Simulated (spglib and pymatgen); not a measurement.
## Co₃Si in P6₃/mmc

```cif
data_Co6Si2
_chemical_formula_sum 'Co6 Si2'
_space_group_name_H-M_alt 'P63/mmc'
_space_group_IT_number 194
_space_group_name_Hall '-P 6c 2c'
_cell_length_a 4.97647
_cell_length_b 4.97647
_cell_length_c 3.97279
_cell_angle_alpha 90.000
_cell_angle_beta 90.000
_cell_angle_gamma 120.000
loop_
_atom_site_label
_atom_site_type_symbol
_atom_site_symmetry_multiplicity
_atom_site_Wyckoff_symbol
_atom_site_fract_x
_atom_site_fract_y
_atom_site_fract_z
_atom_site_occupancy
Co1 Co 6 h 0.33495 0.16748 0.25000 1
Si1 Si 2 c 0.33333 0.66667 0.25000 1
```

Q: Decompose the zone-centre vibrations into irreducible representations and say which are IR or Raman active.

A: Point group 6/mmm, 8 atoms in the primitive cell, 24 modes. Γ = A1g + A2g + 2B1g + E1g + 3E2g + 2A2u + B1u + B2u + 3E1u + E2u. Acoustic: A2u + E1u. IR active: A2u + 2E1u. Raman active: A1g + E1g + 3E2g. Silent: A2g + 2B1g + B1u + B2u + E2u. (Labels as in phonopy's character tables, standard setting.)

The structure is the DFT-relaxed one (GGA, GGA+U or r2SCAN) of Materials Project entry mp-1079393. By spglib and pymatgen, symprec 0.01 Å.
